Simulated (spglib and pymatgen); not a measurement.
An unreduced description of a crystal follows.

```xyz
2
Lattice="-3.6238 -3.6238 0.0000 0.0000 3.6238 3.6238 -3.6238 3.6238 3.6238" Properties=species:S:1:pos:R:3 pbc="T T T"
Sm    -4.8392     3.3288     5.1238
Zn    -3.0273     1.5169     3.3119
```

Question: What is the symmetry of this crystal? Give space group, standard cell and sites.

Answer: Cubic, point group m-3m, Pearson symbol cP2, CsCl type structure; the primitive cell holds 2 atoms. Sites, in one of the equivalent choices of origin:

Space group Pm-3m (No. 221); a = 3.6238 Å, b = 3.6238 Å, c = 3.6238 Å, α = 90.00°, β = 90.00°, γ = 90.00°

```json
[
 {"atom": "Sm", "site": "1a", "symmetry": "m-3m", "x": "0.0000", "y": "0.0000", "z": "0.0000"},
 {"atom": "Zn", "site": "1b", "symmetry": "m-3m", "x": "0.5000", "y": "0.5000", "z": "0.5000"}
]
```

The structure is the DFT-relaxed one (GGA, GGA+U or r2SCAN) of Materials Project entry mp-2165. Analysis: spglib and pymatgen, 0.01 Å.
